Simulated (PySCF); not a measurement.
SMILES C[SiH](C)C#C[Si](C)(O)O (C5H12O2Si2), GFN2-xTB optimised geometry.

```
21

Si    -2.43    -3.05     3.93
C     -1.29    -4.55     4.18
C     -4.22    -3.61     3.58
C     -1.83    -2.09     2.46
C     -1.44    -1.49     1.49
Si    -0.81    -0.55     0.00
C      1.08    -0.55     0.00
O     -1.48     0.95     0.00
O     -1.29    -1.24    -1.39
H     -2.39    -2.17     5.11
H     -1.61    -5.16     5.02
H     -1.29    -5.20     3.30
H     -0.27    -4.24     4.36
H     -4.27    -4.23     2.69
H     -4.62    -4.19     4.41
H     -4.87    -2.76     3.43
H      1.47    -1.55    -0.17
H      1.48    -0.20     0.95
H      1.47     0.09    -0.78
H     -1.32     1.55     0.72
H     -2.16    -1.05    -1.74
```

Density from PBE0/def2-SVP run with PySCF at that geometry.

Minimum of the electron density along straight lines between bonded atoms, close to the bond critical point (lines longer than 1.1 times the sum of covalent radii, or with two minima, are not listed):

```tsv
bond	length / Å	ρ at the minimum / e bohr⁻³	∇²ρ there / e bohr⁻⁵	position (fraction from the first atom)
Si1–C2	1.902	0.111	0.30	0.38
Si1–C3	1.903	0.111	0.30	0.38
Si1–C4	1.855	0.109	0.41	0.39
C4–C5	1.211	0.406	?	0.50
C5–Si6	1.863	0.109	0.39	0.62
Si6–C7	1.893	0.115	0.31	0.38
Si6–O8	1.640	0.126	?	0.41
Si6–O9	1.623	0.132	1.11	0.41
Si1–H10	1.475	0.116	0.31	0.49
C2–H11	1.087	0.271	-0.97	0.62
C2–H12	1.087	0.272	-0.97	0.63
C2–H13	1.086	0.272	-0.98	0.63
C3–H14	1.087	0.272	-0.97	0.63
C3–H15	1.087	0.271	-0.97	0.62
C3–H16	1.086	0.272	-0.98	0.63
C7–H17	1.084	0.272	-0.98	0.63
C7–H18	1.086	0.271	-0.96	0.62
C7–H19	1.086	0.271	-0.97	0.63
O8–H20	0.952	0.358	-2.46	0.82
O9–H21	0.953	0.355	-2.47	0.82
```

Complete the blanks.


- C4–C5, ∇²ρ there / e bohr⁻⁵: -1.19
- Si6–O8, ∇²ρ there / e bohr⁻⁵: 1.02
